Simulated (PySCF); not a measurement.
A self-consistent single point of Si (R-3m, 2 atoms in the cell) with PySCF.

Level of theory: PBESOL, Gaussian basis gth-dzvp, GTH pseudopotentials gth-pbe, FFT density fitting with multigrid run with PySCF.

```yaml
crystal:
  lattice:
    - [0.00000, 2.70735, 2.70735]
    - [2.70735, 0.00000, 2.70735]
    - [2.70735, 2.70735, 0.00000]
  atoms:
    - { symbol: Si, position: [0.00533, 0.00533, 0.00533] }
    - { symbol: Si, position: [0.25000, 0.25000, 0.25000] }
```

Reference input (self-consistent single point, DFT PBESOL, Gaussian basis gth-dzvp, GTH pseudopotentials gth-pbe, FFT density fitting with multigrid): cell.basis = gth-dzvp; cell.pseudo = gth-pbe; cell.ke_cutoff = 50 Ha; make_kpts mesh = 4 4 4; mf.xc = pbesol; smearing.sigma = 0.000367493 Ha; smearing.method = fermi; cell.precision = 1e-07; solver class = KRKS; density fitting = multigrid_numint; mf.conv_tol = 1e-09 Ha; mf.max_cycle = 100. This run's input differs from it in these lines:

```diff
@@ -20,3 +20,3 @@
 
-kpts = cell.make_kpts([4, 4, 4])
+kpts = cell.make_kpts([6, 6, 6])
 kmf = dft.KRKS(cell, kpts).multigrid_numint()
```

Output (repeated stretches shortened):

```
init E= -8.02669104729372
    sigma = 0.000367493  Optimized mu = 0.238337530223  entropy = 8.23927127046e-16
nelec by numeric integration = 7.999999999999513
    Total E(T) = -7.84401630029462  Free energy = -7.84401630029462  E0 = -7.84401630029462
cycle= 1 E= -7.84401630029462  delta_E= 0.183  |g|= 0.503  |ddm|=  125
    sigma = 0.000367493  Optimized mu = 0.242606342218  entropy = 2.75576838757e-13
nelec by numeric integration = 7.999999999999506
    Total E(T) = -7.84480706511417  Free energy = -7.84480706511417  E0 = -7.84480706511417
cycle= 2 E= -7.84480706511417  delta_E= -0.000791  |g|= 0.31  |ddm|= 18.7
   [... lines left out ...]
cycle= 5 E= -7.84530058241382  delta_E= -3.37e-06  |g|= 0.000514  |ddm|= 3.16
    sigma = 0.000367493  Optimized mu = 0.249561601981  entropy = 2.84796406802e-09
nelec by numeric integration = 7.999999999999491
    Total E(T) = -7.84530058337771  Free energy = -7.84530058337876  E0 = -7.84530058337824
cycle= 6 E= -7.84530058337771  delta_E= -9.64e-10  |g|= 1.46e-05  |ddm|= 0.00814
    sigma = 0.000367493  Optimized mu = 0.249561515565  entropy = 2.8493391428e-09
nelec by numeric integration = 7.999999999999491
    Total E(T) = -7.84530058337824  Free energy = -7.84530058337929  E0 = -7.84530058337876
Extra cycle  E= -7.84530058337824  delta_E= -5.28e-13  |g|= 3.95e-06  |ddm|= 0.00099
converged SCF energy = -7.84530058337824
electrons per cell = 8.000000
highest filled level = 0.242430 Ha, lowest empty level = 0.256842 Ha
```

The run converged in 6 iterations. Against the reference run the free energy falls by 89.8 meV/atom and the gap on the mesh goes from 0.369 to 0.392 eV.

The starting cell has typed, rounded lattice constants, without a prior relaxation at this level. Its lattice was rescaled by up to half a per cent. One atom was moved a little off its site on purpose. Values carry the incompleteness of an atom-centred basis. Another mesh or the band path of this cell gives a smaller gap, so this value is not converged in the mesh.

Cost on one core of a shared machine: roughly 2 min.
